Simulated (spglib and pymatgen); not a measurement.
Data:

```yaml
crystal:
  lattice:
    - [4.19672, -4.19721, 0.00000]
    - [4.19672, 4.19721, 0.00000]
    - [-4.12333, 0.00000, 5.42167]
  atoms:
    - { symbol: Ga, position: [0.74747, 0.51301, 0.49971] }
    - { symbol: Ga, position: [0.51301, 0.74747, 0.99971] }
    - { symbol: Ag, position: [0.24831, 0.98389, 0.50037] }
    - { symbol: Ag, position: [0.98389, 0.24831, 0.00037] }
    - { symbol: Se, position: [0.12517, 0.40751, 0.74950] }
    - { symbol: Se, position: [0.40751, 0.12517, 0.24950] }
    - { symbol: S, position: [0.62615, 0.83851, 0.75041] }
    - { symbol: S, position: [0.83851, 0.62615, 0.25041] }
```

Q: Reduce this cell to its standard setting and name the space group.

A: Monoclinic, point group m, Pearson symbol mS16; the primitive cell holds 8 atoms. Sites, in one of the equivalent choices of origin:

Space group Cc (No. 9); a = 8.393 Å, b = 8.394 Å, c = 6.811 Å, α = γ = 90.00°, β = 127.25°

```tsv
atom	site	symmetry	x	y	z
Ga	4a	1	0.3698	0.1172	0.0003
Ag	4a	1	0.3839	0.3678	0.4996
Se	4a	1	0.2337	0.6412	0.2505
S	4a	1	0.2677	0.1062	0.2496
```

Coordinates from mp-1224820 of the Materials Project (computed, not measured). By spglib and pymatgen, symprec 0.01 Å.
